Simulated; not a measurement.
A self-consistent single point of a (111) slab of Pd (cut from a parent of space group no. 225; 5 atoms in the cell) with the unnamed code.

Computed with PBE (plane waves, PAW; the unnamed code).

```yaml
crystal:
  lattice:
    - [2.75890, 0.00000, 0.00000]
    - [1.37945, 2.38928, 0.00000]
    - [0.00000, 0.00000, 23.01048]
  atoms:
    - { symbol: Pd, position: [0.33333, 0.33333, 0.30421] }
    - { symbol: Pd, position: [0.66667, 0.66667, 0.40211] }
    - { symbol: Pd, position: [0.00000, 0.00000, 0.50000] }
    - { symbol: Pd, position: [0.33333, 0.33333, 0.59790] }
    - { symbol: Pd, position: [0.66667, 0.66667, 0.69579] }
```

Reference input (self-consistent single point, DFT, PBE, plane waves, default PAW files): basis.ecutwfc = 420 eV; kpoints.mp_grid.grid = 12 12 1; hamiltonian.xc = pbe; hamiltonian.pseudopotentials = {kind: paw} (the program's default PAW files); scf.occupations.method = fermi_dirac; scf.occupations.width = 0.1 eV. This run's input differs from it in these lines:

Input for the unnamed code:
```diff
@@ -15,3 +15,3 @@
 kpoints:
-  mp_grid: { grid: [12, 12, 1] }
+  mp_grid: { grid: [30, 30, 1] }
 hamiltonian:
```

Output (repeated stretches shortened):

```
SCF iter   1: F=—  HF=-34863.341485 eV  |F-HF|=—  |Δ(HF+E_count)|=         —  Δρ=1.31e-2  dr2=2.48e0  ethr=1.77e-3  ⟨swp⟩=7.8  Hψ=20122  notcnv=0  defer=18
all-band conjugate gradients solve this SCF's bands
preconditioner: auto → LDOS
SCF iter   2: F=—  HF=-34863.313651 eV  |F-HF|=—  |Δ(HF+E_count)|=   2.78e-2  Δρ=7.05e-3  dr2=2.25e-1  ethr=1.77e-3  ⟨swp⟩=2.4  Hψ=6088  notcnv=0  defer=110
   [... lines left out ...]
SCF iter   7: F=—  HF=-34863.305791 eV  |F-HF|=—  |Δ(HF+E_count)|=   3.34e-6  Δρ=2.80e-5  dr2=2.53e-6  ethr=9.64e-9  ⟨swp⟩=2.3  Hψ=7466  notcnv=0  defer=119
SCF iter   8: F=—  HF=-34863.305793 eV  |F-HF|=—  |Δ(HF+E_count)|=   1.14e-6  Δρ=1.84e-5  dr2=1.07e-6  ethr=2.81e-9  ⟨swp⟩=1.6  Hψ=5376  notcnv=0  defer=119
SCF iter   9: F=—  HF=-34863.305793 eV  |F-HF|=—  |Δ(HF+E_count)|=   2.18e-7  Δρ=8.20e-6  dr2=2.62e-7  ethr=1.19e-9  ⟨swp⟩=1.6  Hψ=5587  notcnv=0  defer=119
SCF iter  10: F=-34863.305793 eV  HF=-34863.305793 eV  |F-HF|=1.80e-8  |Δ(HF+E_count)|=   6.16e-8  Δρ=1.70e-6  dr2=7.67e-9  ethr=1.11e-10  ⟨swp⟩=12.5  Hψ=20428  notcnv=0
SCF 1 converged in 10 iterations: F = -34863.305793 eV  dr2 = 7.67e-9
Free energy (F): -34863.305793 eV
Internal energy: -34862.973367 eV  (E = F + TS)
E sigma→0 (E₀):  -34863.139580 eV
Entropy (-TS):   -0.332426 eV (-66.485 meV/atom)
Fermi energy:    6.972904 eV
--- Forces (eV/Å), atoms counted from 1 ---
  atom   1  Pd     0.00000000    -0.00000000    -0.25485157
  atom   2  Pd     0.00000000    -0.00000000     0.05430581
  atom   3  Pd     0.00000000     0.00000000     0.00000000
  atom   4  Pd    -0.00000000     0.00000000    -0.05430581
  atom   5  Pd    -0.00000000     0.00000000     0.25485157
--- Stress (GPa, compression-positive) ---
        0.640996       0.000000       0.000000
       -0.000000       0.640996       0.000000
        0.000000       0.000000       2.166741
  P = ⅓ Tr σ = 1.1496 GPa (11.496 kbar)
  The stress holds the Pulay correction. Without it, at fixed plane waves, as pw.x and ABINIT print it: P = 1.1166 GPa
```

The run converged in 10 iterations. Against the reference run the free energy rises by 1.8 meV/atom and the largest force goes from 0.242 to 0.255 eV/Å.

The starting cell has typed, rounded lattice constants, without a prior relaxation at this level. The slab is cut from that crystal, and its faces are unrelaxed. Its lattice was rescaled by up to half a per cent. Spin polarisation is off.
